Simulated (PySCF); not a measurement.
Gas-phase reaction: H₂CSiH₂ + (CH₃)₃SiH ⇌ ethylsilane + (CH₃)₂Si

Method: PySCF energies plus ideal-gas RRHO corrections (1 bar). † marks an energy on the PBE0/def2-TZVP geometry and frequencies. MP2 freezes the core. All species are closed-shell singlets. H₂CSiH₂, (CH₃)₂Si: computed as isolated molecules; such fragments, hydroxides, amides, oligomers or adducts are transient or little studied in the gas. MP2 isn't extrapolated to the basis-set limit.

ωB97X-V/def2-TZVP† gives ΔH°(298 K) = 59 kJ.

What do MP2/def2-SVP†, PBE0/def2-SVP†, r2SCAN/def2-TZVP† give?

MP2/def2-SVP†: 57 kJ; PBE0/def2-SVP†: 50 kJ; r2SCAN/def2-TZVP†: 79 kJ. For scale, ΔH°(298 K) is 59 kJ at this level, 58 kJ at ωB97M-V/def2-TZVP†, and runs from -15 to 79 kJ over the 18 levels computed.
